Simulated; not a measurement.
Eu, multiplicity 8 (core potentials on Eu). Base run: B3LYP/def2-TZVP run with an electronic-structure code.

The program was given this input:
Input for the program:
```yaml
crystal:
  periodic: [false, false, false]
  atoms:
    - {symbol: Eu, position_ang: [0.00000000, 0.00000000, 0.00000000]}
basis:
  gaussian:
    orbitals: def2-TZVP
hamiltonian:
  xc: b3lyp
magnetization: {spin_polarized: true, initial_magnetization: 7}
```

Variants of this job, named by their change:

| change | basis functions | E (Eh) |
|---|---|---|
| base | 92 | -710.47283 |
| basis = def2-SV(P) | 68 | -710.45576 |
| basis = def2-SVP | 77 | -710.45576 |
| basis = def2-TZVPP | 101 | -710.47283 |
| basis = def2-QZVP | 117 | -710.47774 |
| basis = def2-QZVPP | 137 | -710.47774 |

Totals compare only among sets that treat the same electrons; sets with core potentials leave the core out.
